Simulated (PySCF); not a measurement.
Gas-phase reaction: Ag3Cl3 + 3 ICl ⇌ 3 AgI + 3 Cl2

Method: PySCF energies plus ideal-gas RRHO corrections (1 bar). † marks an energy on the PBE0/def2-TZVP geometry and frequencies. MP2 and CCSD(T) freeze the core. All species are closed-shell singlets. B3LYP is the form with VWN-RPA correlation. Ag, I: scalar-relativistic def2 core potential, no spin-orbit coupling. MP2 isn't extrapolated to the basis-set limit; its ΔH°(298 K) is 606.4 kJ in def2-SVP and 563.0 kJ in def2-TZVPP. CCSD(T) isn't extrapolated to the basis-set limit. The harmonic model lacks anharmonicity and excited electronic states, which grow with temperature; levels with a mode under 35 cm⁻¹ are left out. Soft modes under 120 cm⁻¹ make the harmonic entropy rough for Ag3Cl3.

| level | ΔE electronic, kJ | ΔH°(298 K), kJ | ΔS°(298 K), J/K | ΔG°(1400 K), kJ |
|---|---|---|---|---|
| B3LYP/def2-TZVP† | 488 | 483 | 269 | 129 |
| CCSD(T)/def2-SVP† | 594 | 588 | 269 | 234 |
| HF/def2-TZVP† | 398 | 393 | 269 | 38 |
| M06-2X/def2-TZVP† | 511 | 505 | 269 | 151 |
| MP2/def2-SVP† | 612 | 606 | 269 | 252 |
| MP2/def2-TZVPP† | 569 | 563 | 269 | 209 |
| PBE/def2-TZVP† | 518 | 512 | 269 | 158 |
| PBE0/def2-SVP† | 558 | 553 | 269 | 199 |
ΔH° is lowest at HF/def2-TZVP† and highest at MP2/def2-SVP†. No reference value is set beside these.
